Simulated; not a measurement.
Consider ZrSeS (1T monolayer).

The cell holds 3 atoms: 1 Zr, 1 S and 1 Se. Its edges and angles: a = 3.659 Å, b = 3.659 Å, c = 29.300 Å, α = 90.0°, β = 90.0°, γ = 120.0°. Vacuum lies along c.

```xyz
3
Lattice="3.6594 0.0000 0.0000 -1.8297 3.1691 0.0000 0.0000 0.0000 29.3000" Properties=species:S:1:pos:R:3
Zr    0.0000    0.0000   14.7690
S     0.0000    2.1127   16.1687
Se    1.8297    1.0564   13.1313
```

The structure was relaxed with PBEsol-D3(BJ). The runs that relaxed it are not among those shown.

Gaps computed with an electronic-structure code without a self-energy: PBEsol 0.48 eV.

Question: What gap should G0W0 on PBEsol give (6×6×1 mesh, 501 empty bands, screening to 75 eV, PAW set soft_1 files)?

About 1.36 eV: on its mesh the run moves the gap from 0.48 eV by +0.88 eV. Bands and cutoff are finite, so the gap is not at the basis limit. The miss can reach some tenths of an eV and take either sign; the mesh is an error of its own. The mesh in the plane is coarse for a sheet; gap and any exciton binding can still move on denser ones. The many-body steps are scalar-relativistic: spin-orbit coupling is not in them.

Measured cost of this study's runs, whether or not they are used above (PBEsol, ZrSeS, 3 atoms, k-mesh 6×6×1, cutoff 420 eV), all on 4 threads of Arm Neoverse V1, shared host:

| run | empty bands | screening cutoff | frequencies | wall time |
| --- | --- | --- | --- | --- |
| SCF and bands | – | – | – | 6.8 s |
| G0W0 | 501 | 75 eV | contour deformation | 7.5 min |

[Paths, hosts, dates, memory and timing lines, banners, echoed tables and standing remarks are left out of the program output.]

[Logs are printed without paths, hosts, clocks, repeated set-up lines and the standing remarks that a program may print on its own settings, such as how far it seeks lower states.]

[Runs of the session that timed out or met a known fault of the program may be left out.]

[Cells called generated may have been cut or substituted from an entry of the Crystallography Open Database or the Materials Project.]

[Hosts, paths, dates, database ids (printed as entryN), source tags and the programs' standing remarks are cut or masked in the printed files.]
